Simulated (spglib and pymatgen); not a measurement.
This cell was written in a non-standard basis with a shifted origin.

```yaml
crystal:
  lattice:
    - [1.92239, -11.67652, -1.96404]
    - [3.18930, 5.79333, 5.31156]
    - [-5.25244, -6.46451, -3.34071]
  atoms:
    - { symbol: Al, position: [0.86115, 0.42053, 0.56010] }
    - { symbol: Al, position: [0.51496, 0.07434, 0.56010] }
    - { symbol: Al, position: [0.16877, 0.72815, 0.56010] }
    - { symbol: Al, position: [0.51496, 0.72815, 0.56010] }
    - { symbol: Al, position: [0.01496, 0.07434, 0.56010] }
    - { symbol: Al, position: [0.51496, 0.42053, 0.56010] }
    - { symbol: B, position: [0.20928, 0.07434, 0.56010] }
    - { symbol: B, position: [0.20928, 0.46298, 0.56010] }
    - { symbol: B, position: [0.82064, 0.68570, 0.56010] }
    - { symbol: B, position: [0.82064, 0.07434, 0.56010] }
    - { symbol: Ru, position: [0.01496, 0.82942, 0.06010] }
    - { symbol: Ru, position: [0.69114, 0.92670, 0.06010] }
    - { symbol: Ru, position: [0.33878, 0.57434, 0.06010] }
    - { symbol: Ru, position: [0.69114, 0.57434, 0.06010] }
    - { symbol: Ru, position: [0.27004, 0.82942, 0.06010] }
    - { symbol: Ru, position: [0.75988, 0.31926, 0.06010] }
    - { symbol: Ru, position: [0.33878, 0.22198, 0.06010] }
    - { symbol: Ru, position: [0.01496, 0.31926, 0.06010] }
```

Task: Determine the space group and list the independent atoms.

Result: Tetragonal, point group 4/mmm, Pearson symbol tP18; the primitive cell holds 18 atoms. Sites, in one of the equivalent choices of origin:

Space group P4/mmm (No. 123); a = 8.482 Å, b = 8.482 Å, c = 2.931 Å, α = 90.00°, β = 90.00°, γ = 90.00°

| atom | site | symmetry | x | y | z |
|---|---|---|---|---|---|
| Al | 1b | 4/mmm | 0.0000 | 0.0000 | 0.5000 |
| Al | 1d | 4/mmm | 0.5000 | 0.5000 | 0.5000 |
| Al | 4m | m2m. | 0.0000 | 0.3462 | 0.5000 |
| B | 4k | m.2m | 0.3057 | 0.3057 | 0.5000 |
| Ru | 4j | m.2m | 0.1762 | 0.1762 | 0.0000 |
| Ru | 4n | m2m. | 0.2449 | 0.5000 | 0.0000 |

Structure: Materials Project mp-541849, relaxed with DFT. By spglib and pymatgen, symprec 0.01 Å.
